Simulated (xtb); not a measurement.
tellurophene (C4H4Te), singlet, geometry from GFN2-xTB. Base run: xtb 6.7.1 with GFN2-xTB.

Geometry (Å):
```xyz
9

C      0.5151    -1.9639    -0.6311
C     -0.8998    -1.8296    -0.6029
C     -1.4005    -0.6367    -0.2216
Te     0.0755     0.7447     0.2422
C      1.2459    -0.8879    -0.2744
H      0.9748    -2.8942    -0.9278
H     -1.5376    -2.6557    -0.8776
H     -2.4479    -0.4060    -0.1581
H      2.3196    -0.8586    -0.2533
```
Charge 0, spin multiplicity 1.
All else is at xtb's defaults.
Base energy -13.63005 Eh.

Each row names what was changed in the base input (with any setting that the change needs).

```csv
change,ΔE vs base (kcal/mol),HOMO-LUMO gap (eV),dipole (D),G_solv (kcal/mol),SCF cycles
base,0.000,3.59,0.15,-,13
gbsa = water,-0.72,3.58,0.18,-0.74,13
alpb = acetone,-5.27,3.58,0.17,-5.29,14
etemp = 5000,-0.84,3.60,0.15,-,13
etemp = 3000,-0.027,3.59,0.15,-,13
etemp = 10000,-17.61,3.63,0.20,-,12
```

ALPB and GBSA are two models with their own fitted parameters for each solvent, which aren't always the measured dielectric constant.
